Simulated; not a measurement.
A thermal frame of KZnF3 (cubic perovskite), cell K8Zn8F24, started from the crystal [in the run: it stayed crystalline; mean temperature 298 K (target 300 K); density 3.74 g/cm³, volume +8 % from the start crystal's], from MD with PBE at 300 K. The numbers are results of PBE (plane waves, PAW), not measurements.

- plane-wave cutoff: 420 eV
- k-points: Γ only
- Fermi-Dirac width: 0.026 eV
- spin: not polarised; no spin-orbit coupling

A check of the k-sampling: on the last frame of the same run a denser mesh moved the PBE forces by 0.004 eV/Å rms, the static pressure by 0.00 GPa and the free energy by 0 meV/atom.

```yaml
crystal:
  lattice:
    - [8.30912, 0.00000, 0.00000]
    - [0.00000, 8.30912, 0.00000]
    - [0.00000, 0.00000, 8.30912]
  atoms:
    - { symbol: K, position: [0.97327, 0.03379, 0.07480] }
    - { symbol: Zn, position: [0.24628, 0.27250, 0.30237] }
    - { symbol: F, position: [0.22126, 0.01739, 0.33003] }
    - { symbol: F, position: [0.96948, 0.29407, 0.32598] }
    - { symbol: F, position: [0.24726, 0.26091, 0.06205] }
    - { symbol: K, position: [0.99747, 0.03695, 0.56893] }
    - { symbol: Zn, position: [0.23395, 0.27183, 0.80795] }
    - { symbol: F, position: [0.20182, 0.03043, 0.79839] }
    - { symbol: F, position: [0.97672, 0.28977, 0.81311] }
    - { symbol: F, position: [0.22260, 0.29120, 0.56218] }
    - { symbol: K, position: [0.97807, 0.52176, 0.04859] }
    - { symbol: Zn, position: [0.24673, 0.77288, 0.31514] }
    - { symbol: F, position: [0.24386, 0.52713, 0.26844] }
    - { symbol: F, position: [0.00509, 0.76773, 0.28722] }
    - { symbol: F, position: [0.22398, 0.80818, 0.05045] }
    - { symbol: K, position: [0.96689, 0.51225, 0.57545] }
    - { symbol: Zn, position: [0.24460, 0.78070, 0.81728] }
    - { symbol: F, position: [0.23397, 0.52276, 0.81744] }
    - { symbol: F, position: [0.97090, 0.76917, 0.80592] }
    - { symbol: F, position: [0.23314, 0.77142, 0.56793] }
    - { symbol: K, position: [0.46576, 0.03509, 0.06614] }
    - { symbol: Zn, position: [0.73753, 0.29124, 0.31896] }
    - { symbol: F, position: [0.71785, 0.03588, 0.32089] }
    - { symbol: F, position: [0.48743, 0.26107, 0.29868] }
    - { symbol: F, position: [0.74961, 0.25025, 0.05995] }
    - { symbol: K, position: [0.48862, 0.03560, 0.53770] }
    - { symbol: Zn, position: [0.72656, 0.26744, 0.82709] }
    - { symbol: F, position: [0.71329, 0.04426, 0.79341] }
    - { symbol: F, position: [0.47942, 0.27331, 0.81081] }
    - { symbol: F, position: [0.70278, 0.30480, 0.56211] }
    - { symbol: K, position: [0.47635, 0.52070, 0.06418] }
    - { symbol: Zn, position: [0.74985, 0.79583, 0.29806] }
    - { symbol: F, position: [0.72087, 0.54546, 0.29653] }
    - { symbol: F, position: [0.48978, 0.77407, 0.32035] }
    - { symbol: F, position: [0.73205, 0.79383, 0.05741] }
    - { symbol: K, position: [0.51185, 0.53331, 0.58291] }
    - { symbol: Zn, position: [0.73017, 0.76516, 0.80940] }
    - { symbol: F, position: [0.70920, 0.51635, 0.82719] }
    - { symbol: F, position: [0.49047, 0.77805, 0.82085] }
    - { symbol: F, position: [0.74524, 0.78697, 0.54648] }
```

Question: Give the forces on atoms 3, 6, 15, 16, 17, 20, 25, 28, 30, 33 (eV/Å), the static pressure (no kinetic part), the Kohn-Sham gap at the supercell's Γ point.

Answer: 
```csv
atom,Fx Fy Fz
F3,0.212 0.765 -0.170
K6,-0.351 -0.213 -0.082
F15,0.365 -0.157 0.148
K16,0.285 0.312 -0.124
Zn17,-0.678 -0.215 -0.566
F20,0.143 -0.094 0.149
F25,-0.219 0.404 0.863
F28,0.228 -1.400 -0.133
F30,0.509 -0.265 -0.173
F33,0.220 -0.510 -0.041
```
* **static pressure (no kinetic part)**: -0.21 GPa
* **Kohn-Sham gap at the supercell's Γ point**: 3.55 eV
